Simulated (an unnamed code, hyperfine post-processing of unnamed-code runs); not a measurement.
# LiV2PO7: working out a paramagnetic 7Li shift

A spin-polarised calculation (DFT, PBEsol+U, plane-wave PAW, default files (PAW set soft_2), collinear spin, scalar-relativistic; the unnamed code) with all V moments parallel (S = 0.5 each) puts a spin density ρ↑ − ρ↓ of 0.00773 e/Å³, counted along the moments, at one Li nucleus (6 V through links of 105 to 113° (3), 115 to 118° (2) and 129° (1)). Take g = 2, spin-only moments and Θ = 0 K (a pure Curie law); γ/2π of 7Li is 16.5483 MHz/T.

**Task.** Find the contact field, the hyperfine constant and the contact shift at 298 K and 380 K, supposing that the crystal is a paramagnet with these local moments at both.

1. A spin density ρ_s carries a moment density μB ρ_s, and the contact field is B_c = (2μ₀/3) μB ρ_s. For 1 e/Å³ that is 7.769 T, so B_c = 0.06005 T.

2. With H = A S·I summed over the ions, A = γB_c/(2πS) = 16.5483 × 0.06005 / 0.5 = 1.99 MHz.

3. In a field B0 the paramagnet reaches only a fraction of saturation, M/M_sat = g μB (S + 1) B0 / [3 k_B (T − Θ)]. At 298 K this is 2.2541e-03 per tesla, or 0.530 % at 2.35 T.

4. The shift is that fraction of B_c over B0, so B0 drops out: δ = 0.06005 × 2.2541e-03 × 10⁶ = 135 ppm at 298 K.

5. At 380 K it scales by (298 − Θ)/(380 − Θ) = 0.784, to 106 ppm.

6. The sign says that the spin at the nucleus is parallel to the V moments, as where half-filled orbitals delocalise onto the site. Over this level and the 1 other of the session's ladder with the same moment and an open gap (any hybrids aside), the field runs from 0.0601 to 0.0670 T. Orbital and pseudocontact parts are not included.

Wall times in the study that this comes from, which may hold more runs than are used here (unnamed code, LiV2PO7, 22 atoms, cutoff 420 eV), all on 8 threads of Arm Neoverse V2, shared host:

| run | level | k-mesh | runs | wall time |
| --- | --- | --- | --- | --- |
| relaxation of atoms and fields at the nuclei | PBEsol+U, spin-polarised | 4×2×4 | 1 | 2.3 min |
| SCF and fields at the nuclei | PBEsol+U, spin-polarised | 5×3×5 | 3 | 54 to 66 s each |
| SCF and fields at the nuclei | LDA+U, spin-polarised | 5×3×5 | 1 | 48 s |
| SCF and fields at the nuclei | PBEsol, spin-polarised | 5×3×5 | 1 | 38 s |
| SCF and fields at the nuclei (altered settings) | PBEsol+U, spin-polarised | 5×3×5 | 1 | 47 s |

[Hosts, paths, dates, database ids (printed as entryN), source tags and the programs' standing remarks are cut or masked in the printed files.]
